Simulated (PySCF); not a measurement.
Gas-phase reaction: 2 CH₃SiCl₃ + C₃H₄ (propyne) = vinylsilane + H₂CSiH₂ + 2 CCl₃

Computed with PySCF and rigid-rotor harmonic-oscillator thermochemistry at 1 bar. † marks an energy on the PBE0/def2-TZVP geometry and frequencies; other levels use their own. MP2 freezes the core. 6-31G* has spherical d functions here. Open shells (unrestricted): CCl₃ (multiplicity 2); the rest are closed-shell singlets. H₂CSiH₂: computed as isolated molecules; such fragments, hydroxides, amides, oligomers or adducts are transient or little studied in the gas. MP2 isn't extrapolated to the basis-set limit; its ΔH°(298 K) is 1397.5 kJ in def2-SVP and 1438.4 kJ in def2-TZVPP. The harmonic model lacks anharmonicity and excited electronic states, which grow with temperature; levels with a mode under 35 cm⁻¹ are left out. Internal rotation in CH₃SiCl₃, vinylsilane is treated as a harmonic vibration of one conformer, which makes the entropy rough.

ΔH° and ΔS° at 298 K: HF/6-31G* 1311 kJ, 191 J/K; HF/def2-TZVP† 1333 kJ, 188 J/K; MP2/def2-TZVPP† 1438 kJ, 188 J/K.

### Question
With the heat capacities included, give log10 K (1 bar) at 600, 800, 1200, 1600, 2500 K from HF/6-31G*, HF/def2-TZVP†, MP2/def2-TZVPP†.

### Answer
```
T (K)  HF/6-31G*  HF/def2-TZVP†  MP2/def2-TZVPP†
-----  ---------  -------------  ---------------
600       -104.2         -106.2           -115.4
800        -75.7          -77.2            -84.1
1200       -47.2          -48.2            -52.8
1600       -32.9          -33.7            -37.2
2500       -17.5          -18.1            -20.3
```
